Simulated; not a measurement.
A self-consistent single point of Fe (Im-3m, 1 atom in the cell) with the unnamed code.

Computed with PBE (plane waves, PAW; the unnamed code).

The change in words: lattice scaled by 0.98. Reference geometry:
```yaml
crystal:
  lattice:
    - [-1.41320, 1.41320, 1.41320]
    - [1.41320, -1.41320, 1.41320]
    - [1.41320, 1.41320, -1.41320]
  atoms:
    - { symbol: Fe, position: [0.00000, 0.00000, 0.00000], spin: 4.0 }
```
(The spins are starting values, not results.)

Reference input (self-consistent single point, DFT, PBE, plane waves, default PAW files): basis.ecutwfc = 420 eV; kpoints.mp_grid.grid = 16 16 16; hamiltonian.xc = pbe; hamiltonian.pseudopotentials = {kind: paw} (the program's default PAW files); magnetization.spin_polarized = true; scf.occupations.method = fermi_dirac; scf.occupations.width = 0.1 eV. This run's input differs from it in these lines:

```diff
@@ -2,5 +2,5 @@
   lattice:
-    - [-1.413197, 1.413197, 1.413197]
-    - [1.413197, -1.413197, 1.413197]
-    - [1.413197, 1.413197, -1.413197]
+    - [-1.384933, 1.384933, 1.384933]
+    - [1.384933, -1.384933, 1.384933]
+    - [1.384933, 1.384933, -1.384933]
   atoms:
```

The program printed (abridged):

```
SCF iter   1: F=—  HF=-4481.022447 eV  |F-HF|=—  |Δ(HF+E_count)|=         —  Δρ=2.70e-1 (↑2.70e-1 ↓1.31e-1)  dr2=1.88e0  dr2_m=3.74e0  M=2.060 μB ∫|m|=2.084 μB  β_m=0.30  ethr=3.10e-3  ⟨swp⟩=4.8  Hψ=19744  notcnv=0
Mixer restart at iter 1: flushing history
all-band conjugate gradients solve this SCF's bands
preconditioner: auto → none
   [... lines left out ...]
SCF iter   9: F=—  HF=-4480.468095 eV  |F-HF|=—  |Δ(HF+E_count)|=   9.91e-9  Δρ=5.19e-6 (↑5.19e-6 ↓1.15e-6)  dr2=1.48e-9  dr2_m=8.64e-10  M=2.042 μB ∫|m|=2.137 μB  β_m=0.98  ethr=1.37e-9  ⟨swp⟩=2.5  Hψ=5898  notcnv=0  defer=141
SCF iter  10: F=-4480.468095 eV  HF=-4480.468095 eV  |F-HF|=5.09e-11  |Δ(HF+E_count)|=  4.55e-11  Δρ=7.69e-7 (↑7.69e-7 ↓2.31e-7)  dr2=6.50e-11  dr2_m=7.86e-12  M=2.042 μB ∫|m|=2.137 μB  ethr=9.24e-12  ⟨swp⟩=3.5  Hψ=13294  notcnv=0
SCF 1 converged in 10 iterations: F = -4480.468095 eV  dr2 = 6.50e-11
Magnetization: 2.0419 μB (9.0210 up, 6.9790 down)
Absolute magnetization: 2.1370 μB (∫|ρ↑−ρ↓|, with the PAW one-centre terms)
Spin contamination: 0.0300 ħ² per cell (⟨S²⟩ above its minimum at these occupations)
Per-site moments (μB) at R_I (Å): [(2.075057541208768, 0.9894944074450001)]
Free energy (F): -4480.468095 eV
Internal energy: -4480.436926 eV  (E = F + TS)
E sigma→0 (E₀):  -4480.452510 eV
Entropy (-TS):   -0.031168 eV (-31.168 meV/atom)
Fermi energy:    20.175490 eV
--- Forces (eV/Å), atoms counted from 1 ---
  atom   1  Fe    -0.00000000     0.00000000    -0.00000000
--- Stress (GPa, compression-positive) ---
       14.836511       0.000000      -0.000000
        0.000000      14.836511       0.000000
       -0.000000      -0.000000      14.836511
  P = ⅓ Tr σ = 14.8365 GPa (148.365 kbar)
  The stress holds the Pulay correction. Without it, at fixed plane waves, as pw.x and ABINIT print it: P = 14.7237 GPa
```

The run converged in 10 iterations. Against the reference run the free energy rises by 31.3 meV/atom, the pressure goes from 1.16 to 14.84 GPa and the size of the net moment goes from 2.15 to 2.04 μB/atom.

The starting cell comes from a database of computed structures (which also holds hypothetical and non-ambient phases and stackings), without a prior relaxation at this level. Its lattice was rescaled by a random factor within 2.5 % of one. For this run, on top of that: lattice scaled by 0.98. With one magnetic atom in the cell only a parallel order is possible. With a pressure of about 15 GPa the cell is away from its equilibrium volume at this level. The unnamed code's pressure includes its estimate of the finite-basis (Pulay) stress.

Keys are those of the unnamed code.
